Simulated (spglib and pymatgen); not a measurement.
Space group R-3m, hexagonal axes (No. 166); a = 4.675 Å, b = 4.675 Å, c = 26.807 Å, α = 90.00°, β = 90.00°, γ = 120.00°

```csv
atom,site,symmetry,x,y,z
Cs,3b,-3m,0.0000,0.0000,0.5000
Nd,3a,-3m,0.0000,0.0000,0.0000
Te,6c,3m,0.0000,0.0000,0.2683
```

The cell is strained by +3 % along [111]; perpendicular directions and fractional coordinates are kept.

Q: Give the symmetry of the changed crystal and its independent sites.

A: Triclinic, point group -1 (order 2, from 12), Pearson symbol aP4. Geometry alone; nothing is said of energy. Sites in one of the equivalent settings:

Space group P-1 (No. 2); a = b = 4.676 Å, c = 9.562 Å, α = 89.74°, β = 76.12°, γ = 60.04°

```
atom  site  symmetry       x       y       z
----  ----  --------  ------  ------  ------
Cs      1g        -1  0.0000  0.5000  0.5000
Nd      1a        -1  0.0000  0.0000  0.0000
Te      2i         1  0.5366  0.7317  0.1951
```

Structure: Materials Project mp-11742, relaxed with DFT. (spglib and pymatgen; tolerance 0.01 Å.)
